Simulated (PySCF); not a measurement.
Gas-phase reaction: C2HF5 + 2 C5H8 (cyclic) ⇌ 5 HF + 6 C2H2 (acetylene)

Energies from PySCF, thermal terms from the rigid-rotor harmonic-oscillator model, ideal gas at 1 bar. † marks an energy on the PBE0/def2-TZVP geometry and frequencies; other levels use their own. 6-31G* has spherical d functions here. All species are closed-shell singlets. B3LYP is the form with VWN-RPA correlation. The harmonic model lacks anharmonicity and excited electronic states, which grow with temperature; levels with a mode under 35 cm⁻¹ are left out. Internal rotation in C2HF5 is treated as a harmonic vibration of one conformer, which makes the entropy rough.

```csv
level,"ΔE electronic, kJ","ΔH°(298 K), kJ","ΔS°(298 K), J/K","ΔG°(1800 K), kJ"
B3LYP/6-31G*,1616,1495,1164,-687
HF/6-31G*,1459,1337,1153,-824
PBE0/def2-SVP†,1653,1543,1157,-616
LDA/def2-TZVP†,1716,1607,1157,-552
ωB97M-V/def2-TZVP†,1304,1194,1157,-965
```
ΔH° is lowest at ωB97M-V/def2-TZVP† and highest at LDA/def2-TZVP†. No reference value is set beside these.
